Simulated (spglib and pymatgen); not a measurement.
```
CELL_PARAMETERS angstrom
      4.75512     0.00000     0.00000
     -2.37756     4.11805     0.00000
      0.00000     0.00000     7.38893
ATOMIC_POSITIONS crystal
  Ni 0.16787 0.33575 0.75000
  Ni 0.83213 0.66425 0.25000
  Ni 0.83213 0.16787 0.25000
  Ni 0.16787 0.83213 0.75000
  Ni 0.66425 0.83213 0.75000
  Ni 0.33575 0.16787 0.25000
  Mo 0.66667 0.33333 0.93585
  Mo 0.33333 0.66667 0.06415
  Mo 0.33333 0.66667 0.43585
  Mo 0.66667 0.33333 0.56415
  P  0.00000 0.00000 0.00000
  P  0.00000 0.00000 0.50000
```

### Question
Give the reciprocal lattice vectors (with 2π) and the volume of the Brillouin zone.

### Answer
rows in 1/Å:
```
1.3214  0.7629  0.0000
0.0000  1.5258  0.0000
0.0000  0.0000  0.8504
```

Zone volume 1.714 Å⁻³.

### Question
Reduce the Γ-centred 6×6×4 Monkhorst–Pack mesh by symmetry and time reversal: how many points are left?

### Answer
21 of 144.

Structure: Materials Project mp-1220086, relaxed with DFT. By spglib and pymatgen, symprec 0.01 Å.
